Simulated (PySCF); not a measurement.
Gas-phase reaction: SiH₂Cl → SiCl + 2 H

Method: PySCF energies plus ideal-gas RRHO corrections (1 bar). † marks an energy on the PBE0/def2-TZVP geometry and frequencies; other levels use their own. CCSD(T) freezes the core. 6-31G* has spherical d functions here. Open shells (unrestricted): SiH₂Cl (multiplicity 2), SiCl (multiplicity 2, electronic degeneracy 4), H (multiplicity 2). Spin-orbit splitting is ignored; it lowers the true energy and changes the entropy of SiCl. B3LYP is the form with VWN-RPA correlation. SiH₂Cl: computed as isolated molecules; such fragments, hydroxides, amides, oligomers or adducts are transient or little studied in the gas. CCSD(T) isn't extrapolated to the basis-set limit; its ΔH°(298 K) is 528.4 kJ in def2-SVP and 550.9 kJ in def2-TZVPP. The harmonic model lacks anharmonicity and excited electronic states, which grow with temperature; levels with a mode under 35 cm⁻¹ are left out.

ΔH° and ΔS° at 298 K: B3LYP/6-31G* 547 kJ, 206 J/K; B3LYP/def2-TZVP† 552 kJ, 206 J/K; CCSD(T)/def2-SVP† 528 kJ, 206 J/K; CCSD(T)/def2-TZVPP† 551 kJ, 206 J/K; M06-2X/def2-TZVP† 553 kJ, 206 J/K.

### Question
With the heat capacities included, give log10 K (1 bar) at 500, 1200, 1600, 1800, 2500 K from B3LYP/6-31G*, B3LYP/def2-TZVP†, CCSD(T)/def2-SVP†, CCSD(T)/def2-TZVPP†, M06-2X/def2-TZVP†.

### Answer
```
T (K)  B3LYP/6-31G*  B3LYP/def2-TZVP†  CCSD(T)/def2-SVP†  CCSD(T)/def2-TZVPP†  M06-2X/def2-TZVP†
-----  ------------  ----------------  -----------------  -------------------  -----------------
500           -46.2             -46.8              -44.3                -46.6              -46.9
1200          -12.4             -12.6              -11.6                -12.6              -12.7
1600           -6.3              -6.5               -5.7                 -6.4               -6.5
1800           -4.3              -4.4               -3.7                 -4.4               -4.5
2500            0.3               0.2                0.7                  0.2                0.1
```
